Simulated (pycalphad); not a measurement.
CALPHAD calculation (pycalphad, COST 507 light-alloy database (1999)), 1 atm. The database dates from 1999; later assessments differ in places, in temperatures and in the compounds included. Amounts are mole fractions of atoms.

Problem. Give the equilibrium state of Al-0.47Zn-28.88Sn (at.%) at 107 °C.

Solution. 
```
T = 380.00 K, P = 101325 Pa, N = 1 mol of atoms
G = -13584 J/mol, H = 2180 J/mol, S = 41.48 J/(mol K)  (SER reference)
chemical potentials (J/mol): Al -11028, Zn -19443, Sn -19740
phase             fraction      x(Al)      x(Zn)      x(Sn)
FCC_A1              0.7104     0.9938     0.0062   8.23e-07
BCT_A5              0.2896     0.0015     0.0011     0.9974
```

Problem. Give the equilibrium state of Al-0.47Zn-28.88Sn (at.%) at 347 °C.

Solution. 
```
T = 620.00 K, P = 101325 Pa, N = 1 mol of atoms
G = -25843 J/mol, H = 11394 J/mol, S = 60.06 J/(mol K)  (SER reference)
chemical potentials (J/mol): Al -20947, Zn -47166, Sn -37473
phase             fraction      x(Al)      x(Zn)      x(Sn)
FCC_A1              0.6863     0.9968     0.0029   0.000273
LIQUID              0.3137     0.0713     0.0086     0.9201
```

FCC_A1 is fcc; BCT_A5 is bct (Sn).
